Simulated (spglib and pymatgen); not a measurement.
```cif
data_Fe8W4
_chemical_formula_sum 'Fe8 W4'
_space_group_name_H-M_alt 'P63/mmc'
_space_group_IT_number 194
_space_group_name_Hall '-P 6c 2c'
_cell_length_a 4.65741
_cell_length_b 4.65741
_cell_length_c 7.91965
_cell_angle_alpha 90.000
_cell_angle_beta 90.000
_cell_angle_gamma 120.000
loop_
_atom_site_label
_atom_site_type_symbol
_atom_site_symmetry_multiplicity
_atom_site_Wyckoff_symbol
_atom_site_fract_x
_atom_site_fract_y
_atom_site_fract_z
_atom_site_occupancy
Fe1 Fe 2 a 0.00000 0.00000 0.00000 1
Fe2 Fe 6 h 0.17034 0.34068 0.25000 1
W1 W 4 f 0.66667 0.33333 0.06980 1
```

Problem. What layers does a cut along (001) meet, and what is the surface unit cell?

Solution. Surface mesh 4.657 Å × 4.657 Å, angle 120.0°, area 18.79 Å². The stacking repeats (up to a lateral shift) every 7.920 Å. Layers (atoms within 0.1 Å grouped), per mesh:

| layer | height (Å) | atoms | gap to next (Å) |
|---|---|---|---|
| 1 | 0.00 | Fe3 | 1.43 |
| 2 | 1.43 | W | 0.55 |
| 3 | 1.98 | Fe | 0.55 |
| 4 | 2.53 | W | 1.43 |
| 5 | 3.96 | Fe3 | 1.43 |
| 6 | 5.39 | W | 0.55 |
| 7 | 5.94 | Fe | 0.55 |
| 8 | 6.49 | W | 1.43 |

The structure is the DFT-relaxed one (GGA, GGA+U or r2SCAN) of Materials Project entry mp-20868. By spglib and pymatgen, symprec 0.01 Å.
